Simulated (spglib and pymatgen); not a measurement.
This cell was written in a non-standard basis with a shifted origin.

```yaml
crystal:
  lattice:
    - [-1.60930, -0.31149, 3.62272]
    - [-0.18106, 3.82754, -4.11571]
    - [-9.98326, -5.15546, -0.51369]
  atoms:
    - { symbol: Ce, position: [0.37081, 0.82799, 0.25889] }
    - { symbol: La, position: [0.87081, 0.32799, 0.75889] }
    - { symbol: Mn, position: [0.62627, 0.32799, 0.50343] }
    - { symbol: Mn, position: [0.11535, 0.32799, 0.01435] }
    - { symbol: Mn, position: [0.62627, 0.82799, 0.50343] }
    - { symbol: Mn, position: [0.11535, 0.82799, 0.01435] }
    - { symbol: Si, position: [0.74160, 0.82799, 0.88810] }
    - { symbol: Si, position: [0.24978, 0.32799, 0.37992] }
    - { symbol: Si, position: [0.49184, 0.32799, 0.13786] }
    - { symbol: Si, position: [0.00002, 0.82799, 0.62968] }
```

Question: Determine the space group and list the independent atoms.

Answer: Tetragonal, point group 4/mmm, Pearson symbol tP10; the primitive cell holds 10 atoms. Sites, in one of the equivalent choices of origin:

Space group P4/mmm (No. 123); a = b = 3.9763 Å, c = 10.5213 Å, α = β = γ = 90.00°

```csv
atom,site,symmetry,x,y,z
La,1d,4/mmm,0.5000,0.5000,0.5000
Ce,1a,4/mmm,0.0000,0.0000,0.0000
Mn,4i,2mm.,0.0000,0.5000,0.2445
Si,2h,4mm,0.5000,0.5000,0.1210
Si,2g,4mm,0.0000,0.0000,0.3708
```

The structure is the DFT-relaxed one (GGA, GGA+U or r2SCAN) of Materials Project entry mp-1222964. Worked out with spglib and pymatgen to 0.01 Å.
